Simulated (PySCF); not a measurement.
ethyl acetate (C₄H₈O₂), singlet, at a GFN2-xTB geometry; PySCF with B3LYP/cc-pVDZ.

PySCF was given this input:
```python
from pyscf import gto, scf, dft

mol = gto.Mole()
mol.atom = '''
    C     2.151417   -0.655067   -0.064808
    C     1.356851    0.627160   -0.266581
    O     0.028895    0.354219   -0.717358
    C    -0.882263    0.045458    0.212175
    C    -2.213346   -0.258764   -0.424397
    O    -0.656870    0.015127    1.392600
    H     1.699878   -1.250119    0.725208
    H     2.166324   -1.237482   -0.982999
    H     3.171239   -0.410888    0.218209
    H     1.302802    1.189785    0.671261
    H     1.799993    1.246912   -1.048785
    H    -3.014507    0.029077    0.249836
    H    -2.275982   -1.331643   -0.597662
    H    -2.301905    0.256870   -1.375344
'''
mol.basis = 'cc-pvdz'
mol.charge = 0
mol.spin = 0
mol.verbose = 4
mol.build()

mf = dft.RKS(mol)
mf.xc = 'b3lyp'
mf.kernel()
```

Output, abridged:

```
PySCF version 2.14.0

[INPUT] verbose = 4
[INPUT] num. atoms = 14
[INPUT] num. electrons = 48
[INPUT] charge = 0
[INPUT] spin (= nelec alpha-beta = 2S) = 0
[INPUT] symmetry False subgroup None
[INPUT] Mole.unit = angstrom
[INPUT] Symbol           X                Y                Z      unit          X                Y                Z       unit  Magmom
[INPUT]  1 C      2.151417000000  -0.655067000000  -0.064808000000 AA    4.065588909733  -1.237897223240  -0.122469370681 Bohr   0.0
[INPUT]  2 C      1.356851000000   0.627160000000  -0.266581000000 AA    2.564076781842   1.185160636282  -0.503765080013 Bohr   0.0
[INPUT]  3 O      0.028895000000   0.354219000000  -0.717358000000 AA    0.054603636369   0.669376898117  -1.355610153266 Bohr   0.0
[INPUT]  4 C     -0.882263000000   0.045458000000   0.212175000000 AA   -1.667235439837   0.085903170170   0.400952640480 Bohr   0.0
[INPUT]  5 C     -2.213346000000  -0.258764000000  -0.424397000000 AA   -4.182617758902  -0.488993090897  -0.801994098087 Bohr   0.0
[INPUT]  6 O     -0.656870000000   0.015127000000   1.392600000000 AA   -1.241304399443   0.028585887086   2.631632601069 Bohr   0.0
[INPUT]  7 H      1.699878000000  -1.250119000000   0.725208000000 AA    3.212303865173  -2.362382533115   1.370444503344 Bohr   0.0
[INPUT]  8 H      2.166324000000  -1.237482000000  -0.982999000000 AA    4.093759057072  -2.338502064079  -1.857598890721 Bohr   0.0
[INPUT]  9 H      3.171239000000  -0.410888000000   0.218209000000 AA    5.992773185540  -0.776465787870   0.412355247915 Bohr   0.0
[INPUT] 10 H      1.302802000000   1.189785000000   0.671261000000 AA    2.461938974536   2.248367797116   1.268499448102 Bohr   0.0
[INPUT] 11 H      1.799993000000   1.246912000000  -1.048785000000 AA    3.401493796134   2.356322181434  -1.981916413552 Bohr   0.0
[INPUT] 12 H     -3.014507000000   0.029077000000   0.249836000000 AA   -5.696592630584   0.054947566524   0.472121616057 Bohr   0.0
[INPUT] 13 H     -2.275982000000  -1.331643000000  -0.597662000000 AA   -4.300982644440  -2.516440565694  -1.129417495060 Bohr   0.0
[INPUT] 14 H     -2.301905000000   0.256870000000  -1.375344000000 AA   -4.349970014767   0.485413949617  -2.599023487064 Bohr   0.0

nuclear repulsion = 248.00444036443
number of shells = 54
number of NR pGTOs = 212
number of NR cGTOs = 124
basis = cc-pvdz
ecp = {}

******** <class 'pyscf.dft.rks.RKS'> ********
method = RKS
initial guess = minao
damping factor = 0
level_shift factor = 0
DIIS = <class 'pyscf.scf.diis.CDIIS'>
diis_start_cycle = 1
diis_space = 8
diis_damp = 0
SCF conv_tol = 1e-09
SCF conv_tol_grad = None
SCF max_cycles = 50
direct_scf = True
direct_scf_tol = 1e-13
XC library pyscf.dft.libxc version 7.1.2
    S. Lehtola, C. Steigemann, M. J. T. Oliveira, and M. A. L. Marques,  SoftwareX 7, 1–5 (2018)
XC functionals = b3lyp
    P. J. Stephens, F. J. Devlin, C. F. Chabalowski, and M. J. Frisch,  J. Phys. Chem. 98, 11623 (1994)
radial grids:
    Treutler-Ahlrichs [JCP 102, 346 (1995); DOI:10.1063/1.469408] (M4) radial grids

becke partition: Becke, JCP 88, 2547 (1988); DOI:10.1063/1.454033
pruning grids: <function nwchem_prune>
grids dens level: 3
symmetrized grids: False
atomic radii adjust function: <function treutler_atomic_radii_adjust>
small_rho_cutoff = 0
Set gradient conv threshold to 3.16228e-05
Initial guess from minao.
tot grids = 163104
init E= -308.36733714819
  HOMO = -0.371463944761314  LUMO = -0.0633285897742635  gap/eV = 8.38479
cycle= 1 E= -307.542130293695  delta_E= 0.825  |g|= 0.951  |ddm|= 3.44
  HOMO = -0.101797576608389  LUMO = 0.0631722705294124  gap/eV = 4.48906
cycle= 2 E= -307.13473972109  delta_E= 0.407  |g|= 1.73  |ddm|= 1.99
  HOMO = -0.268162446772135  LUMO = 0.0262425895914657  gap/eV = 8.01117
cycle= 3 E= -307.696956176487  delta_E= -0.562  |g|= 0.331  |ddm|= 1.47
  HOMO = -0.264656747136051  LUMO = 0.0172640264850523  gap/eV = 7.67145
cycle= 4 E= -307.718152452576  delta_E= -0.0212  |g|= 0.0907  |ddm|= 0.296
  HOMO = -0.269811619404865  LUMO = 0.014191902981691  gap/eV = 7.72813
cycle= 5 E= -307.719409439392  delta_E= -0.00126  |g|= 0.0322  |ddm|= 0.0706
  HOMO = -0.267699870513897  LUMO = 0.0171174875934668  gap/eV = 7.75028
cycle= 6 E= -307.719643038408  delta_E= -0.000234  |g|= 0.00482  |ddm|= 0.0253
  HOMO = -0.267809625645051  LUMO = 0.0174089773293273  gap/eV = 7.76119
cycle= 7 E= -307.719647933101  delta_E= -4.89e-06  |g|= 0.00124  |ddm|= 0.00433
  HOMO = -0.268069826792265  LUMO = 0.0172254928407458  gap/eV = 7.76328
cycle= 8 E= -307.71964825735  delta_E= -3.24e-07  |g|= 0.000317  |ddm|= 0.00131
  HOMO = -0.26806165065798  LUMO = 0.0172549227039744  gap/eV = 7.76386
cycle= 9 E= -307.719648279231  delta_E= -2.19e-08  |g|= 5.44e-05  |ddm|= 0.000291
  HOMO = -0.268069415212199  LUMO = 0.0172498056199899  gap/eV = 7.76393
cycle= 10 E= -307.719648279929  delta_E= -6.98e-10  |g|= 1.31e-05  |ddm|= 6.13e-05
  HOMO = -0.268070949106647  LUMO = 0.0172485985809048  gap/eV = 7.76394
Extra cycle  E= -307.719648279916  delta_E= 1.25e-11  |g|= 1.52e-05  |ddm|= 2.27e-05
converged SCF energy = -307.719648279916
```
